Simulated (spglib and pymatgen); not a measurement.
## ZnCu$_{3}$H$_{6}$(ClO$_{3}$)$_{2}$ in R-3m

Space group R-3m, hexagonal axes (No. 166); a = b = 6.983 Å, c = 13.963 Å, α = β = 90.00°, γ = 120.00°

| atom | site | symmetry | x | y | z |
|---|---|---|---|---|---|
| Zn | 3b | -3m | 0.0000 | 0.0000 | 0.5000 |
| Cu | 9e | .2/m | 0.0000 | 0.5000 | 0.0000 |
| H | 18h | .m | 0.1333 | 0.2667 | 0.0890 |
| Cl | 6c | 3m | 0.0000 | 0.0000 | 0.1804 |
| O | 18h | .m | 0.2081 | 0.4162 | 0.0593 |

### Question
Do the factor-group analysis of the Γ-point phonons.

### Answer
Point group -3m, 18 atoms in the primitive cell, 54 modes. Γ = 5A1g + 2A2g + 7Eg + 3A1u + 8A2u + 11Eu. Acoustic: A2u + Eu. IR active: 7A2u + 10Eu. Raman active: 5A1g + 7Eg. Silent: 2A2g + 3A1u. (Labels as in phonopy's character tables, standard setting.)

Coordinates from mp-1189352 of the Materials Project (computed, not measured). Analysis: spglib and pymatgen, 0.01 Å.
